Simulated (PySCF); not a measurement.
GeH₈N₂Si, SMILES N[SiH2][NH][GeH3]. Atoms are numbered in the order given.

```xyz
12

Si     1.6722     0.2655    -0.3582
N      2.8011     0.4608     0.9378
N      0.2413    -0.5126     0.2403
Ge    -1.5317    -0.1374    -0.1109
H      2.4429    -0.5074    -1.3812
H      1.1591     1.5113    -1.0097
H      2.5809     1.0247     1.7528
H      3.7990     0.4441     0.7539
H      0.3941    -1.3555     0.7913
H     -2.3441    -0.3645     1.1836
H     -2.1139    -1.0443    -1.2222
H     -1.6105     1.3348    -0.5522
```
Charge 0, spin multiplicity 1.

Geometry optimised at B3LYP-D3(BJ)/def2-SVP. The structure was generated by enumeration, and PubChem lists no compound with its InChIKey, so it may never have been made. One conformer was computed; it need not be the lowest.

Level of theory: PBE0/pcSseg-1 (PySCF).

GIAO shieldings, no solvent; atoms listed in one row are averaged. δ = σ(ref) − σ: ²⁹Si against TMS (σ = 352.7 ppm); ¹⁵N against NH3 (σ = 267.4 ppm); ⁷³Ge against GeH4 (σ = 1658.3 ppm); ¹H against TMS (σ = 31.56 ppm), references at their B3LYP-D3(BJ)/def2-TZVP geometries, non-relativistic.

Computed chemical shifts:
| nucleus | atoms | count | δ (ppm) |
|---|---|---|---|
| ²⁹Si | Si1 | 1 | -32.9 |
| ¹⁵N | N2 | 1 | 26.9 |
| ¹⁵N | N3 | 1 | 17.1 |
| ⁷³Ge | Ge4 | 1 | 184.2 |
| ¹H | H5, H6 | 2 | 5.10 |
| ¹H | H10, H11, H12 | 3 | 5.09 |
| ¹H | H8 | 1 | 0.88 |
| ¹H | H7 | 1 | 0.70 |
| ¹H | H9 | 1 | -0.11 |
